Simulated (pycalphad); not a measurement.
All values are pycalphad results on the COST 507 light-alloy database (1999) (1 atm), not direct measurements. The database dates from 1999; later assessments differ in places, in temperatures and in the compounds included. Amounts are mole fractions of atoms.

Problem. Give the equilibrium state of Ti-0.98Ta (at.%) at 857 °C.

Solution. 
```
T = 1130.00 K, P = 101325 Pa, N = 1 mol of atoms
G = -53966 J/mol, H = 26694 J/mol, S = 71.38 J/(mol K)  (SER reference)
chemical potentials (J/mol): Ti -53616, Ta -89359
phase             fraction      x(Ti)      x(Ta)
HCP_A3              0.6318     0.9939     0.0061
BCC_A2              0.3682     0.9838     0.0162
```

BCC_A2 is bcc; HCP_A3 is hcp.
